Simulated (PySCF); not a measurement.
Gas-phase reaction: 3 SnCl3 + H ⇌ SnHCl + 2 SnCl4

Computed with PySCF (xtb for GFN2) and rigid-rotor harmonic-oscillator thermochemistry at 1 bar. † marks an energy on the PBE0/def2-TZVP geometry and frequencies; other levels use their own. MP2 freezes the core. Open shells (unrestricted): SnCl3 (multiplicity 2), H (multiplicity 2); the rest are closed-shell singlets. GFN2 has no spin-polarisation term. Sn: scalar-relativistic def2 core potential, no spin-orbit coupling. SnCl3, SnHCl: computed as isolated molecules; such fragments, hydroxides, amides, oligomers or adducts are transient or little studied in the gas. MP2 isn't extrapolated to the basis-set limit.

r2SCAN/def2-TZVP† gives ΔH°(298 K) = -329 kJ.

**Question.** What do GFN2-xTB, HF/def2-TZVP†, MP2/def2-TZVPP† give?

**Answer.** GFN2-xTB: -226 kJ; HF/def2-TZVP†: -273 kJ; MP2/def2-TZVPP†: -399 kJ. For scale, ΔH°(298 K) is -329 kJ at this level, -380 kJ at ωB97M-V/def2-TZVP†, and runs from -399 to -226 kJ over the 17 levels computed.
